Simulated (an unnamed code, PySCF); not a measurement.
Bond stretch in SiH, doublet.

- UKS-B3LYP/3-21G = PySCF with unrestricted B3LYP/3-21G
- UCCSDT = CCSDT on UHF/aug-cc-pVDZ, frozen core (unnamed code)
- NEVPT2 = SC NEVPT2 on CASSCF(5,5)/aug-cc-pVDZ, frozen core in the unnamed code

Total energies in hartree (comparable only within one method and basis):

```
R / Å  UKS-B3LYP/3-21G      UCCSDT      NEVPT2
-----  ---------------  ----------  ----------
1.16        -288.39654  -289.45465  -289.43231
1.24        -288.43055  -289.48703  -289.46501
1.29        -288.44531  -289.50096  -289.47911
1.39        -288.46384  -289.51814  -289.49664
1.46        -288.47036  -289.52388  -289.50263
1.48        -288.47148  -289.52479  -289.50361
1.53        -288.47311  -289.52590  -289.50492
1.57        -288.47339  -289.52578  -289.50496
1.61        -288.47292  -289.52492  -289.50424
1.71        -288.46926  -289.52030  -289.49999
1.80        -288.46384  -289.51410  -289.49410
1.94        -288.45310  -289.50245  -289.48288
2.11        -288.43815  -289.48729  -289.46817
2.32        -288.41902  -289.46950  -289.45086
2.50        -288.40392  -289.45626  -289.43799
2.76        -288.38793  -289.44128  -289.42353
3.03        -288.37782  -289.43087  -289.41363
3.38        -288.37066  -289.42353  -289.40681
3.81        -288.36667  -289.41989  -289.40351
4.14        -288.36535  -289.41887  -289.40255
4.59        -288.36456  -289.41839  -289.40206
5.36        -288.36423  -289.41821  -289.40183
6.15        -288.36419  -289.41816  -289.39976
```

The unrestricted determinant behind UKS-B3LYP/3-21G is spin-contaminated at 2.50 to 6.15 Å (<S²> up to 1.8, against 0.75 for a pure doublet). The unrestricted determinant behind UCCSDT is spin-contaminated at 1.16 to 1.29, 2.11 to 6.15 Å (<S²> up to 1.8, against 0.75 for a pure doublet).
